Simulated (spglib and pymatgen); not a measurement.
**LiMg5 structure problem**

```cif
data_Li2Mg10
_chemical_formula_sum 'Li2 Mg10'
_space_group_name_H-M_alt 'Cm'
_space_group_IT_number 8
_space_group_name_Hall 'C -2y'
_cell_length_a 11.52113
_cell_length_b 3.15233
_cell_length_c 7.47911
_cell_angle_alpha 90.000
_cell_angle_beta 104.554
_cell_angle_gamma 90.000
loop_
_atom_site_label
_atom_site_type_symbol
_atom_site_symmetry_multiplicity
_atom_site_Wyckoff_symbol
_atom_site_fract_x
_atom_site_fract_y
_atom_site_fract_z
_atom_site_occupancy
Li1 Li 2 a 0.38924 0.00000 0.27905 1
Mg1 Mg 2 a 0.49829 0.50000 0.00477 1
Mg2 Mg 2 a 0.16872 0.50000 0.33185 1
Mg3 Mg 2 a 0.05384 0.00000 0.60581 1
Mg4 Mg 2 a 0.33394 0.00000 0.66523 1
Mg5 Mg 2 a 0.22264 0.50000 0.94663 1
```

Problem. Compute the powder pattern for Cu Kα radiation (λ = 1.54184 Å).

Solution. Simulated powder pattern, Cu Kα, λ = 1.54184 Å (kinematic, ideal powder, no thermal factors, no anomalous dispersion; the 30 strongest lines at most, above 1 %, up to 2θ = 90°):

| 2θ (°) | d (Å) | I/Imax (%) | hkl |
|---|---|---|---|
| 12.23 | 7.239 | 20 | (001) |
| 15.89 | 5.576 | 12 | (200) |
| 17.47 | 5.077 | 11 | (-2 0 1) |
| 22.44 | 3.962 | 6.8 | (201) |
| 29.45 | 3.033 | 6.4 | (110) |
| 32.71 | 2.738 | 27 | (202) |
| 32.78 | 2.732 | 49 | (111) |
| 35.36 | 2.538 | 76 | (-4 0 2) |
| 37.26 | 2.413 | 49 | (003) |
| 37.35 | 2.407 | 100 | (-1 1 2) |
| 37.37 | 2.407 | 49 | (401) |
| 37.41 | 2.404 | 100 | (310) |
| 48.85 | 1.864 | 8.4 | (-2 0 4) |
| 48.94 | 1.861 | 15 | (-3 1 3) |
| 49.01 | 1.859 | 8.3 | (600) |
| 49.02 | 1.858 | 15 | (-5 1 1) |
| 58.42 | 1.580 | 34 | (313) |
| 58.56 | 1.576 | 17 | (020) |
| 64.66 | 1.442 | 8.8 | (-4 0 5) |
| 64.75 | 1.440 | 18 | (-5 1 4) |
| 64.86 | 1.438 | 18 | (-7 1 2) |
| 64.86 | 1.437 | 8.8 | (-8 0 1) |
| 70.08 | 1.343 | 18 | (-1 1 5) |
| 70.27 | 1.340 | 18 | (711) |
| 70.30 | 1.339 | 18 | (-4 2 2) |
| 71.29 | 1.323 | 6.8 | (205) |
| 71.42 | 1.321 | 6.8 | (603) |
| 71.49 | 1.320 | 13 | (023) |
| 71.56 | 1.319 | 13 | (421) |
| 74.80 | 1.269 | 7.4 | (-8 0 4) |

The structure is the DFT-relaxed one (GGA, GGA+U or r2SCAN) of Materials Project entry mp-1094609. By spglib and pymatgen, symprec 0.01 Å.
